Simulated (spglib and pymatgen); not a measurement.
Space group P3m1 (No. 156); a = b = 3.8840 Å, c = 6.7696 Å, α = β = 90.00°, γ = 120.00°

| atom | site | symmetry | x | y | z |
|---|---|---|---|---|---|
| Hf | 1a | 3m. | 0.0000 | 0.0000 | 0.9818 |
| Te | 1c | 3m. | 0.6667 | 0.3333 | 0.2507 |
| Se | 1b | 3m. | 0.3333 | 0.6667 | 0.7675 |

### Question
Describe the stacking of atomic layers parallel to (001) and the surface mesh of an ideal cut.

### Answer
Surface mesh 3.884 Å × 3.884 Å, angle 120.0°, area 13.06 Å². The stacking repeats (up to a lateral shift) every 6.770 Å. Layers (atoms within 0.1 Å grouped), per mesh:

```csv
layer,height (Å),atoms,formal charge,gap to next (Å)
1,0.00,Se,-2,1.45
2,1.45,Hf,+4,1.82
3,3.27,Te,-2,3.50
```

With formal charges Hf +4, Te -2, Se -2: every repeat unit of whole layers carries a dipole, Tasker type III (polar); the ideal cut needs charge compensation.

The structure is the DFT-relaxed one (GGA, GGA+U or r2SCAN) of Materials Project entry mp-1224271. Analysis: spglib and pymatgen, 0.01 Å.
